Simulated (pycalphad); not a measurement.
An equivalent pycalphad script:

```python
from pycalphad import Database, equilibrium, calculate, variables as v
import numpy as np
db = Database('COST507.tdb')
comps = ['CR', 'AL', 'VA']
phases = ['AL11CR2', 'AL13CR2', 'AL4CR', 'AL8CR5_H', 'AL8CR5_L', 'AL9CR4_H', 'AL9CR4_L', 'ALCR2', 'BCC_A2', 'FCC_A1', 'LIQUID']
eq = equilibrium(db, comps, phases, {v.X('AL'): 0.0106, v.T: np.arange(2350, 499, -100), v.P: 101325, v.N: 1}, output=['HM', 'SM'])
```

CALPHAD calculation (pycalphad, COST 507 light-alloy database (1999)), 1 atm. The data set is of 1999 and partly superseded. Phase fractions are per mole of atoms. Diffusion is slow at the low end, where real alloys seldom reach equilibrium.

Results at three of the temperatures:

```
T = 2250.00 K, P = 101325 Pa, N = 1 mol of atoms
G = -131212 J/mol, H = 95580 J/mol, S = 100.80 J/(mol K)  (SER reference)
chemical potentials (J/mol): Cr -129874, Al -256089
phase             fraction      x(Cr)      x(Al)
LIQUID              1.0000     0.9894     0.0106
```

```
T = 950.00 K, P = 101325 Pa, N = 1 mol of atoms
G = -34864 J/mol, H = 17362 J/mol, S = 54.98 J/(mol K)  (SER reference)
chemical potentials (J/mol): Cr -34020, Al -113691
phase             fraction      x(Cr)      x(Al)
BCC_A2              1.0000     0.9894     0.0106
```

```
T = 850.00 K, P = 101325 Pa, N = 1 mol of atoms
G = -29533 J/mol, H = 14326 J/mol, S = 51.60 J/(mol K)  (SER reference)
chemical potentials (J/mol): Cr -28730, Al -104534
phase             fraction      x(Cr)      x(Al)
BCC_A2              1.0000     0.9894     0.0106
```

Changes of the phase set, refined by bisection:

| T (°C) | phases above | phases below |
|---|---|---|
| 1908.1 | liquid | bcc + liquid |
| 1908.0 | bcc + liquid | bcc |

BCC_A2 is bcc.
